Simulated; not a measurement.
Consider In vacancy in In2Si2O7 (C2/m), charge state -3. All values below come from PBE, PAW (plane waves to 420 eV).

88-site cell at the relaxed PBE lattice, the Γ point alone, smearing 0.01 eV, spin-restricted, no finite-size correction. Static, classical nuclei. The charge state is imposed; whether it is stable for some Fermi level was not computed. Forms of the defect that were not tried may lie lower.

Image 4 of the converged band (one In atom jumps into the vacancy from a nearby In site), 1.69 eV above the start, with the true forces in eV/Å:

```xyz
87
Lattice="13.440 0.000 -0.015 0.000 8.745 0.000 -2.127 0.000 9.285" Properties=species:S:1:pos:R:3:forces:R:3 pbc="T T T"
In     2.275     1.684     4.643    0.0130   -0.0170    0.0111
In    10.099     1.687     0.000    0.0094   -0.0131   -0.0044
In     9.001     1.719     4.623   -0.0058   -0.0082    0.0056
In     3.784     9.467    -0.138   -0.3247    1.2001    0.1307
In     2.268     7.064     4.650    0.0016   -0.0012    0.0229
In    10.087     7.059     0.002   -0.0120   -0.0099    0.0016
In     9.002     7.039     4.624   -0.0002    0.0116    0.0046
Si     0.917    -0.003     2.006    0.0155   -0.0131   -0.0046
Si    -0.179    -0.001     6.418    0.0392   -0.0151    0.0305
Si     7.745     0.001     1.884    0.0010   -0.0068   -0.0064
Si     6.869     0.007     6.469   -0.0826   -0.0133    0.0065
Si     4.635    -0.011     2.860   -0.0068   -0.0315   -0.0459
Si     3.760    -0.032     7.238   -0.0721   -0.0771    0.0720
Si    11.262     0.010     2.797    0.0039    0.0148   -0.0098
Si    10.197     0.000     7.333    0.0249   -0.0058    0.0042
O      4.380     7.414     3.796   -0.0011   -0.0062   -0.0078
O      3.469     7.487     8.223    0.0348   -0.0057    0.0436
O     10.928     7.368     3.633    0.0398    0.0098   -0.0064
O      9.961     7.390     8.227   -0.0062   -0.0075   -0.0011
O      1.166     1.340     1.142    0.1630   -0.0477   -0.0937
O      0.226     1.348     5.562    0.0117    0.0116    0.0178
O      8.069     1.362     1.013    0.0094   -0.0053   -0.0047
O      7.085     1.426     5.646   -0.0016   -0.0126    0.0047
O      1.045     7.372     1.208   -0.0648   -0.0313    0.0313
O      0.213     7.406     5.540   -0.0059    0.0014   -0.0112
O      8.072     7.386     1.025    0.0120   -0.0094    0.0173
O      7.066     7.334     5.644   -0.0302    0.0191    0.0038
O      4.371     1.331     3.771   -0.0187    0.0004   -0.0456
O      3.439     1.319     8.169   -0.0162    0.0824   -0.0396
O     10.907     1.392     3.636   -0.0084    0.0050    0.0039
O      9.969     1.358     8.233    0.0119   -0.0113    0.0105
O     -0.590     0.072     2.679    0.0154    0.1276   -0.0426
O     -1.811     0.005     6.574    0.0268   -0.0090    0.0387
O      6.158     0.016     2.260    0.0315    0.0149    0.0528
O      5.239     0.049     6.631   -0.0614    0.0911    0.0328
O      3.634    -0.085     1.621    0.0679   -0.1645   -0.0718
O      2.707     0.003     5.988   -0.0145   -0.0073    0.0112
O     10.556     0.004     1.317    0.0072   -0.0047   -0.0066
O      9.189     0.003     6.016    0.0488   -0.0047   -0.0152
O      1.815     0.001     3.410    0.0100   -0.0069   -0.0174
O      0.372    -0.057     7.901    0.1222   -0.1021   -0.0101
O      8.537     0.004     3.318    0.0249   -0.0043    0.0008
O      7.436     0.005     8.011    0.0003    0.0013   -0.0114
In     0.154     6.070    -0.065   -0.0113   -0.0125   -0.0049
In    -1.066     6.027     4.612   -0.0019   -0.0213    0.0171
In     6.604     6.066     0.064   -0.0682    0.0519   -0.0113
In     5.642     6.010     4.671   -0.0019   -0.0246   -0.0256
In     0.148     2.680    -0.051   -0.0173   -0.0046    0.0141
In    -1.064     2.703     4.594    0.0007   -0.0248   -0.0079
In     6.689     2.741     0.056    0.0716    0.0261   -0.0244
In     5.640     2.711     4.695   -0.0102   -0.0375    0.0103
Si     4.479     4.336     1.882   -0.0200   -0.0691   -0.0054
Si     3.253     4.376     6.572    0.0126   -0.0067   -0.0055
Si    11.126     4.379     1.872   -0.0005    0.0034    0.0051
Si    10.030     4.372     6.541    0.0052   -0.0122   -0.0069
Si     1.326     4.368     2.705   -0.0084   -0.0176    0.0143
Si     0.099     4.363     7.369    0.0200   -0.0303    0.0093
Si     8.005     4.376     2.749   -0.0062   -0.0064    0.0000
Si     6.899     4.384     7.405    0.0061    0.0126   -0.0070
O      0.986     3.033     3.625   -0.0158   -0.0374   -0.0050
O     -0.186     2.961     8.147    0.0827   -0.0554    0.0591
O      7.663     3.022     3.613    0.0066   -0.0058    0.0020
O      6.615     3.015     8.273    0.0110   -0.0023   -0.0006
O      4.860     5.708     1.138   -0.0077   -0.1038    0.0071
O      3.599     5.728     5.683    0.0047   -0.0196   -0.0151
O     11.390     5.736     1.002    0.0033   -0.0072   -0.0072
O     10.336     5.728     5.648    0.0062   -0.0068    0.0019
O      4.821     2.924     1.086   -0.0736   -0.1146   -0.0801
O      3.600     3.018     5.688    0.0040   -0.0060   -0.0142
O     11.391     3.013     1.008    0.0128   -0.0100    0.0016
O     10.334     3.022     5.646    0.0001   -0.0062   -0.0034
O      1.000     5.694     3.637    0.0111   -0.0259    0.0052
O     -0.250     5.739     8.113   -0.0293   -0.0472    0.0015
O      7.656     5.730     3.617   -0.0016   -0.0060    0.0084
O      6.612     5.741     8.275    0.0070   -0.0052   -0.0025
O      2.901     4.335     2.330   -0.0143   -0.0726   -0.0007
O      1.679     4.363     6.900    0.0099   -0.0240    0.0030
O      9.604     4.383     2.463   -0.0058    0.0017   -0.0207
O      8.430     4.377     6.866    0.0076    0.0019    0.0034
O      0.468     4.366     1.312   -0.0038   -0.0235   -0.0025
O     -0.693     4.351     5.891    0.0028   -0.0491    0.0173
O      7.327     4.379     1.279   -0.0290   -0.0032    0.0041
O      6.042     4.375     6.007    0.0063   -0.0096   -0.0071
O      5.250     4.335     3.373    0.0004   -0.0751   -0.0245
O      4.105     4.374     7.976    0.0071   -0.0112   -0.0024
O     11.991     4.377     3.266   -0.0052   -0.0056    0.0037
O     10.733     4.359     7.999    0.0193   -0.0354   -0.0062
```
